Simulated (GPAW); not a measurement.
## Dielectric function and optical constants of KScS2

Wanted: where KScS2 starts to absorb, how strongly, and its refractive index.

Main program and level: GPAW 26.7.0; DFT, PBE, plane-wave PAW (GPAW data sets), scalar-relativistic, RPA, optical limit.

### Step 1. Set-up

The structure is trigonal, space group R-3m (No. 166). Conventional cell: a = 3.811 Å, b = 3.811 Å, c = 21.719 Å, α = 90.00°, β = 90.00°, γ = 120.00°. Nearest to Sc lie 6 S at 2.61 Å. Nearest to K lie 6 S at 3.13 Å. S has 3 Sc at 2.61 Å and 3 K at 3.13 Å nearest. Farther neighbours and most contacts between anions are not listed.

### Step 2. Ground state

The self-consistent density comes first; it also tells whether there is a gap, which decides the occupations and the need for a Drude term.

This step: DFT, PBE, plane-wave PAW (GPAW data sets), scalar-relativistic, ground state (GPAW 26.7.0).

The input, gs.py:

```python
from ase import Atoms
from ase.dft.bandgap import bandgap
from gpaw import GPAW, PW, FermiDirac

atoms = Atoms(['Sc', 'K', 'S', 'S'],
              cell=[[1.905300000000, 1.100025467900, 7.239666666700],
                    [-1.905300000000, 1.100025467900, 7.239666666700],
                    [0.000000000000, -2.200050935800, 7.239666666700]],
              scaled_positions=[[0.500000000000, 0.500000000000, 0.500000000000],
                                [0.000000000000, 0.000000000000, 0.000000000000],
                                [0.768870000000, 0.768870000000, 0.768870000000],
                                [0.231130000000, 0.231130000000, 0.231130000000]],
              pbc=[True, True, True])
atoms.calc = GPAW(mode=PW(500), xc='PBE', kpts={'size': (7, 7, 7), 'gamma': True},
                  occupations=FermiDirac(0.05), maxiter=150, txt='gs.txt')
print('energy (eV)', atoms.get_potential_energy())
print('Fermi level (eV)', atoms.calc.get_fermi_level())
print('valence electrons', atoms.calc.get_number_of_electrons())
print('gap (eV)', bandgap(atoms.calc, output=None)[0])
print('direct gap (eV)', bandgap(atoms.calc, direct=True, output=None)[0])
atoms.calc.write('gs.gpw')
```

Started as:

```sh
> OMP_NUM_THREADS=1 python gs.py
```

Numbers of over 12 decimals in the logs are rounded to 6 here.

The program printed:

```text
__  _  _
 | _ |_)|_||  |
 |__||  | ||/\| - 26.7.0

Versions:
  Python: 3.12.14
  ASE:    3.29.0
  Numpy:  2.5.5
  Scipy:  1.18.1
  Libxc:  7.0.0

Input parameters:
  mode=PW(ecut=500.0),
  kpts=MonkhorstPack(size=(7, 7, 7), gamma=True),
  maxiter=150,
  occupations=Occupations(name='fermi-dirac', width=0.05, fixmagmom=False),
  xc=XC(name='PBE')

Diagonalizing LCAO Hamiltonian
Converting LCAO to pw mode

       S

       Sc

       S

       K

Atoms  # Å, Bohr magnetons
|   | symbol |         x |         y |         z |    initial magnetic moments |
| 0 |     Sc |  0.000000 |  0.000000 | 10.859500 | ( 0.0000,  0.0000,  0.0000) |
| 1 |      K |  0.000000 |  0.000000 |  0.000000 | ( 0.0000,  0.0000,  0.0000) |
| 2 |      S | -0.000000 |  0.000000 | 16.699088 | ( 0.0000,  0.0000,  0.0000) |
| 3 |      S |  0.000000 | -0.000000 |  5.019912 | ( 0.0000,  0.0000,  0.0000) |

Unit cell  # Å
| periodic |         x |         y |        z |  lengths |    angles |
|      yes |  1.905300 |  1.100025 | 7.239667 | 7.566571 | 29.168690 |
|      yes | -1.905300 |  1.100025 | 7.239667 | 7.566571 | 29.168690 |
|      yes |  0.000000 | -2.200051 | 7.239667 | 7.566571 | 29.168690 |

Number of symmetries: 12
Symmetry operations  # r_c * U_cc + t_c -> r_c
|    | kind |            matrix            |
|  0 |  E   |  1, 0, 0,  0, 1, 0,  0, 0, 1 |
|  1 |  σ   |  1, 0, 0,  0, 0, 1,  0, 1, 0 |
|  2 |  σ   |  0, 1, 0,  1, 0, 0,  0, 0, 1 |
|  3 |  C3  |  0, 1, 0,  0, 0, 1,  1, 0, 0 |
|  4 |  C3  |  0, 0, 1,  1, 0, 0,  0, 1, 0 |
|  5 |  σ   |  0, 0, 1,  0, 1, 0,  1, 0, 0 |
|  6 |  C2  |  0, 0,-1,  0,-1, 0, -1, 0, 0 |
|  7 |  S6  |  0, 0,-1, -1, 0, 0,  0,-1, 0 |
|  8 |  S6  |  0,-1, 0,  0, 0,-1, -1, 0, 0 |
|  9 |  C2  |  0,-1, 0, -1, 0, 0,  0, 0,-1 |
| 10 |  C2  | -1, 0, 0,  0, 0,-1,  0,-1, 0 |
| 11 |  i   | -1, 0, 0,  0,-1, 0,  0, 0,-1 |

BZ-sampling:
  Number of BZ points: 343
  Number of IBZ points: 44

  Monkhorst-Pack size: [7, 7, 7]
  Monkhorst-Pack shift: [0, 0, 0]

K-points  # in reciprocal-cell coordinates
|     |                                coordinates |     weight |
|   0 | (  0.00000000,   0.00000000,   0.00000000) | 0.00291545 |
|   1 | (  0.14285714,   0.00000000,  -0.14285714) | 0.01749271 |
|   2 | (  0.14285714,   0.00000000,   0.00000000) | 0.01749271 |
|   3 | (  0.14285714,   0.14285714,  -0.14285714) | 0.01749271 |
|   4 | (  0.14285714,   0.14285714,   0.00000000) | 0.01749271 |
|   5 | (  0.14285714,   0.14285714,   0.14285714) | 0.00583090 |
|   6 | (  0.28571429,  -0.14285714,  -0.14285714) | 0.01749271 |
|   7 | (  0.28571429,   0.00000000,  -0.28571429) | 0.01749271 |
|   8 | (  0.28571429,   0.00000000,  -0.14285714) | 0.03498542 |
|   9 | (  0.28571429,   0.00000000,   0.00000000) | 0.01749271 |
| ... |                                            |            |
|  43 | (  0.42857143,   0.42857143,   0.42857143) | 0.00583090 |

Plane wave coefficients: 2328
Cutoff: 500.0 eV

Spin-components: 1 (collinear spins)
Bands:           24
Projectors:      21
Spin-degeneracy: 2
Datatype:        complex128

Parallelization:
  kpt:    1
  domain: 1
  band:   1

Density:
  Valence electrons: 32.0
  Components: 1
  Grid points: [40 40 40]
  Charge: 0.0  # |e|

Potential:
  Grid points: [40 40 40]

species:
  Sc:
    name:    Scandium
    id:
    Z:       21.0
    valence: 11
    core:    10
    charge:  0.0  # [|e|]
    compensation charges:
      type: gauss
      rc: 0.39  # [Å]
      lmax: 2
    cutoffs:
      filter: 2.14  # [Å]
      core: 1.08  # [Å]
    projectors
    | kind |    occ | energy [eV] | rcut [Å] |
    |   3s |  2.000 |     -55.031 |    1.228 |
    |   4s |  2.000 |      -4.183 |    1.228 |
    |   3p |  6.000 |     -33.625 |    1.281 |
    |   4p |  0.000 |      -1.467 |    1.281 |
    |   3d |  1.000 |      -3.233 |    1.196 |
    |    d |        |      23.979 |    1.196 |

    Using partial waves for Sc as LCAO basis

  K:
    name:    Potassium
    id:
    Z:       19.0
    valence: 9
    core:    10
    charge:  0.0  # [|e|]
    compensation charges:
      type: gauss
      rc: 0.35  # [Å]
      lmax: 2
    cutoffs:
      filter: 1.91  # [Å]
      core: 1.27  # [Å]
    projectors
    | kind |    occ | energy [eV] | rcut [Å] |
    |   3s |  2.000 |     -35.338 |    1.122 |
    |   4s |  1.000 |      -2.319 |    1.122 |
    |   3p |  6.000 |     -18.813 |    1.106 |
    |    p |        |       8.398 |    1.106 |
    |    d |        |       0.000 |    0.937 |

    Using partial waves for K as LCAO basis

  S:
    name:    Sulfur
    id:
    Z:       16.0
    valence: 6
    core:    10
    charge:  0.0  # [|e|]
    compensation charges:
      type: gauss
      rc: 0.24  # [Å]
      lmax: 2
    cutoffs:
      filter: 1.77  # [Å]
      core: 1.66  # [Å]
    projectors
    | kind |    occ | energy [eV] | rcut [Å] |
    |   3s |  2.000 |     -17.254 |    0.974 |
    |   3p |  4.000 |      -7.008 |    0.979 |
    |    s |        |       9.957 |    0.974 |
    |    p |        |      20.203 |    0.979 |
    |    d |        |       0.000 |    0.900 |

    Using partial waves for S as LCAO basis

Reference energy: -58886.376134  # eV

eigensolver:
  PPCG
  Converge bands: occupied
  niter=2

density mixing:
  MSR1-Mixer
  Pratt-step length: 0.05
  Maximum mixing coefficient: 0.75
  Old densities: 10
  SVD Regularization: 0.005
  Good broyden scale: 1.0
  Trust region scale: 1.0
  Backstep threshold: 4.0
  History deletion threshold: 6.0
  Fourier metric: weight=20.0, sigma=0.015

occupation numbers:
  Fermi-Dirac:
    width: 0.0500  # eV

poisson solver:
  ecut: 4000.0  # eV

xc functional:
  name: PBE with 2 nearest neighbor stencil

convergence criteria:
- Maximum [total energy] change in last 3 cyles: 0.0005 eV / valence electron
- Maximum integral of absolute [dens]ity change: 0.0001 electrons / valence electron
- Maximum integral of absolute [eigenst]ate change: 4e-08 eV^2 / valence electron
maximum number of iterations: 150

SCF iterations
|iter     |      energy | eigst |  dens |
|iter:   1||  -22.032174 | +0.11 |       |
|iter:   2||  -21.818747 | -1.26 | -1.10 |
|iter:   3||  -21.151540 | -0.89 | -1.15 |
|iter:   4||  -21.162384 | -1.99 | -1.64 |
|iter:   5||  -21.170164 | -2.66 | -1.95 |
|iter:   6||  -21.170568c| -3.76 | -2.73 |
|iter:   7||  -21.170512c| -4.43 | -3.14 |
|iter:   8||  -21.170523c| -5.51 | -3.46 |
|iter:   9||  -21.170524c| -6.39 | -4.12c|
|iter:  10||  -21.170524c| -7.58c| -4.68c|

Converged in 10 steps
SCF loop duration: 132.718 s (13.272 s/step)
Energy contributions relative to reference atoms: (reference = -58886.376134)

Energy contributions:
  Kinetic:          15.733601
  Coulomb:         -16.200272
  Zero:             -0.419241
  External:          0.000000
  Xc:              -20.284611
  Entropy:          -0.000000
  Spinorbit:         0.000000
  ----------------------------
  Free energy:     -21.170524
  Extrapolated:    -21.170524

dipole moment: (-0.000000, -0.000000, -79.126640)  # |e|*Ang

Fermi level: 5.161
Eigenvalues  # (at kpt = [0.000, 0.000, 0.000])
| band index |      eig [eV] | occ [0-2] |
|          0 |       -44.753 |     2.000 |
|        ... |               |           |
|          8 |        -7.716 |     2.000 |
|          9 |        -6.442 |     2.000 |
|         10 |         0.828 |     2.000 |
|         11 |         2.528 |     2.000 |
|         12 |         2.528 |     2.000 |
|         13 |         3.848 |     2.000 |
|         14 |         4.277 |     2.000 |
|         15 |         4.277 |     2.000 |
|         16 |         6.747 |     0.000 |
|         17 |         6.747 |     0.000 |
|         18 |         6.977 |     0.000 |
|         19 |         8.257 |     0.000 |
|         20 |         8.651 |     0.000 |
|         21 |         8.651 |     0.000 |
|         22 |         9.951 |     0.000 |
|         23 |        10.748 |     0.000 |

Gap: 1.788 eV
Transition (v -> c):
  (s=0, k=0, n=15, [0.00, 0.00, 0.00]) -> (s=0, k=39, n=16, [0.43, 0.43, -0.14])
Direct/indirect transitions are different
Direct gap: 2.470 eV
Transition at: (s=0, k=0, n=15, [0.00, 0.00, 0.00])

--- standard output ---
energy (eV) -21.170524
Fermi level (eV) 5.161235
valence electrons 32.0
gap (eV) 1.788221
direct gap (eV) 2.470295
```

Run time: 2.3 min. Hardware: 1 thread of Arm Neoverse V1, shared host; peak memory 0.29 GiB.

Numbers from this step:

```
energy                 : -21.17 eV
Fermi energy           : 5.161 eV
gap on the k-mesh      : 1.788 eV
direct gap on the mesh : 2.470 eV
electrons              : 32
```

There is a gap, 1.79 eV on this mesh (points off the mesh can give less), so no carriers' term is needed.

### Step 3. Bands for the response

At the fixed density, many empty bands are solved on the mesh of the response, since the spectrum sums over them.

This step: DFT, PBE, plane-wave PAW (GPAW data sets), scalar-relativistic, bands at fixed density (GPAW 26.7.0).

The input, nscf.py:

```python
from ase.dft.bandgap import bandgap
from gpaw import GPAW, FermiDirac

calc = GPAW('gs.gpw').fixed_density(kpts={'size': (9, 9, 9), 'gamma': True}, nbands=64, convergence={'bands': 58},
                                    occupations=FermiDirac(0.001), txt='nscf.txt')
print('gap (eV)', bandgap(calc, output=None)[0])
print('direct gap (eV)', bandgap(calc, direct=True, output=None)[0])
print('top band over the Fermi level (eV)', min(calc.get_eigenvalues(kpt=k)[57] for k in range(len(calc.get_ibz_k_points()))) - calc.get_fermi_level())
calc.write('full.gpw', mode='all')
```

Started as:

```sh
> OMP_NUM_THREADS=1 python nscf.py
```

The program printed:

```text
Diagonalizing LCAO Hamiltonian
Converting LCAO to pw mode
convergence criteria:
- Maximum integral of absolute [eigenst]ate change: 4e-08 eV^2 / valence electron
maximum number of iterations: 150

SCF iterations
|iter     |      energy | eigst |  dens |
|iter:   1||             | +3.73 |       |
|iter:   2||             | +2.47 |       |
|iter:   3||             | +1.61 |       |
|iter:   4||             | +0.56 |       |
|iter:   5||             | -0.20 |       |
|iter:   6||             | -1.27 |       |
|iter:   7||             | -2.04 |       |
|iter:   8||             | -3.09 |       |
|iter:   9||             | -3.83 |       |
|iter:  10||             | -4.82 |       |
|iter:  11||             | -5.53 |       |
|iter:  12||             | -6.41 |       |
|iter:  13||             | -6.99 |       |
|iter:  14||             | -7.39 |       |
|iter:  15||             | -7.85c|       |
SCF steps: 15
  __  _  _
 | _ |_)|_||  |
 |__||  | ||/\| - 26.7.0

Versions:
  Python: 3.12.14
  ASE:    3.29.0
  Numpy:  2.5.5
  Scipy:  1.18.1
  Libxc:  7.0.0

Input parameters:
  mode=PW(ecut=500.0),
  convergence={'bands': 58},
  gpts=array([40, 40, 40]),
  kpts=MonkhorstPack(size=(9, 9, 9), gamma=True),
  maxiter=150,
  nbands=64,
  occupations=Occupations(name='fermi-dirac', width=0.001, fixmagmom=False),
  parallel={},
  xc=XC(name='PBE')

--- standard output ---
gap (eV) 1.773974
direct gap (eV) 2.470295
top band over the Fermi level (eV) 25.265574
```

The job ended after 15 min (1 thread; peak memory 0.5 GiB).

This step gave:

| Quantity | Value |
| --- | --- |
| gap on the k-mesh | 1.774 eV |

(Continued in part 2 of 2.)

[Machine, clock and banner lines and Python warnings are left out of the logs.]

[Logs are printed without paths, hosts, clocks, repeated set-up lines and the standing remarks that a program may print on its own settings, such as how far it seeks lower states.]

[Hosts, paths, dates, database ids (printed as entryN), source tags and the programs' standing remarks are cut or masked in the printed files.]
